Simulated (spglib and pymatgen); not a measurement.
Space group Fm-3m (No. 225); a = 10.2969 Å, b = 10.2969 Å, c = 10.2969 Å, α = 90.00°, β = 90.00°, γ = 90.00°

| atom | site | symmetry | x | y | z |
|---|---|---|---|---|---|
| Cs | 8c | -43m | 0.2500 | 0.2500 | 0.2500 |
| Ir | 4a | m-3m | 0.0000 | 0.0000 | 0.0000 |
| Cl | 24e | 4m.m | 0.0000 | 0.0000 | 0.2271 |

Task: Describe the stacking of atomic layers parallel to (110) and the surface mesh of an ideal cut.

Result: Surface mesh 7.281 Å × 10.297 Å, angle 90.0°, area 74.97 Å². The stacking repeats (up to a lateral shift) every 3.641 Å. Layers (atoms within 0.1 Å grouped), per mesh:

```json
[
 {"layer": "1", "height (Å)": "0.00", "atoms": "Cl2 Ir Cs2", "formal charge": "+4", "gap to next (Å)": "1.65"},
 {"layer": "2", "height (Å)": "1.65", "atoms": "Cl2", "formal charge": "-2", "gap to next (Å)": "0.33"},
 {"layer": "3", "height (Å)": "1.99", "atoms": "Cl2", "formal charge": "-2", "gap to next (Å)": "1.65"}
]
```

With formal charges Cs +1, Ir +4, Cl -1: the layers are charged, but a repeat unit that starts at layer 3 has no dipole, Tasker type II (non-polar for that cut).

The structure is the DFT-relaxed one (GGA, GGA+U or r2SCAN) of Materials Project entry mp-28651. Analysis: spglib and pymatgen, 0.01 Å.
